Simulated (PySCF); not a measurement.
Gas-phase reaction: 2 CCl3F = 2 F + C2Cl4 + Cl2

Energies from PySCF, thermal terms from the rigid-rotor harmonic-oscillator model, ideal gas at 1 bar. 'Table' is the NASA 1993 thermochemical table (part measured, part estimated). † marks an energy on the PBE0/def2-TZVP geometry and frequencies. CCSD(T) freezes the core. Open shells (unrestricted): F (multiplicity 2, electronic degeneracy 6); the rest are closed-shell singlets. Spin-orbit splitting is ignored; it lowers the true energy and changes the entropy of F. B3LYP is the form with VWN-RPA correlation. CCSD(T) isn't extrapolated to the basis-set limit; its ΔH°(298 K) is 690.4 kJ in def2-SVP and 698.5 kJ in def2-TZVPP. The harmonic model lacks anharmonicity and excited electronic states, which grow with temperature; levels with a mode under 35 cm⁻¹ are left out. Soft modes under 120 cm⁻¹ make the harmonic entropy rough for C2Cl4. The table's entry may be an old estimate for CCl3F, C2Cl4 (not checked at source).

ΔH° and ΔS° at 298 K: table 716 kJ, 262 J/K; B3LYP/def2-TZVP† 693 kJ, 265 J/K; BLYP/def2-TZVP† 707 kJ, 265 J/K; CCSD(T)/def2-SVP† 690 kJ, 265 J/K.

With the heat capacities included, give log10 K at 500, 600, 1000, 1200, 1800 K for each.


```tsv
T (K)	table	B3LYP/def2-TZVP†	BLYP/def2-TZVP†	CCSD(T)/def2-SVP†
500	-61.1	-58.5	-59.9	-58.2
600	-48.6	-46.4	-47.6	-46.2
1000	-23.5	-22.2	-22.9	-22.1
1200	-17.3	-16.2	-16.8	-16.1
1800	-6.8	-6.1	-6.5	-6.1
```
Ten kJ in ΔG° is worth 1.04 decades in K at 500 K and 0.29 at 1800 K. Holding ΔH° and ΔS° at their 298 K values would give -7.1 (table), -6.3 (B3LYP/def2-TZVP†), -6.7 (BLYP/def2-TZVP†) at 1800 K.
